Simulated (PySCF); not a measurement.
Species: sum formula H2GeO2, net charge -1, doublet state. SMILES of the parent species: [OH][Ge][OH]
Coordinates optimised at B3LYP-D3(BJ)/def2-TZVP (unnamed code):
```xyz
5

Ge    -0.0803    -0.0382     0.4889
O      0.5638    -1.2818    -0.8336
H      1.2247    -0.7893    -1.3335
O     -0.3012     1.4068    -0.7654
H     -0.7565     1.0123    -1.5180
```
Charge -1, spin multiplicity 2.

Dispersion corrections to the total energy (kcal/mol) from the dftd3 and dftd4 libraries through PySCF: D3(BJ) without and D4 with the three-body term, each with the damping fitted for the functional named.

| functional | D3(BJ) | D4 |
|---|---|---|
| r2SCAN | -0.40 | (withheld) |
| HF | -15.15 | (withheld) |
| TPSS | -2.04 | (withheld) |
| BLYP | -3.62 | -4.58 |
| PW6B95 | -0.87 | -1.90 |
| HSE06 | -1.07 | -1.56 |
| B3LYP | -2.98 | -3.32 |

Problem. Some entries are withheld; supply them.

Solution. 
- r2SCAN, D4: -0.44
- HF, D4: -7.62
- TPSS, D4: -2.74
